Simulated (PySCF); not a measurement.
Gas-phase reaction: 2 SiH₂(NH₂)₂ → 2 H₃SiNH₂ + 2 N + H₂

Energies from PySCF, thermal terms from the rigid-rotor harmonic-oscillator model, ideal gas at 1 bar. † marks an energy on the PBE0/def2-TZVP geometry and frequencies; other levels use their own. MP2 freezes the core. 6-31G* has spherical d functions here. Open shells (unrestricted): N (multiplicity 4); the rest are closed-shell singlets. SiH₂(NH₂)₂, H₃SiNH₂: computed as isolated molecules; such fragments, hydroxides, amides, oligomers or adducts are transient or little studied in the gas. MP2 isn't extrapolated to the basis-set limit.

PBE/def2-TZVP† gives ΔH°(298 K) = 1210 kJ.

Task: What do HF/6-31G*, MP2/def2-TZVPP†, PBE0/def2-QZVP† give?

Result: HF/6-31G*: 556 kJ; MP2/def2-TZVPP†: 1147 kJ; PBE0/def2-QZVP†: 1171 kJ. For scale, ΔH°(298 K) is 1210 kJ at this level, 1161 kJ at ωB97M-V/def2-TZVP†, and runs from 556 to 1782 kJ over the 20 levels computed.
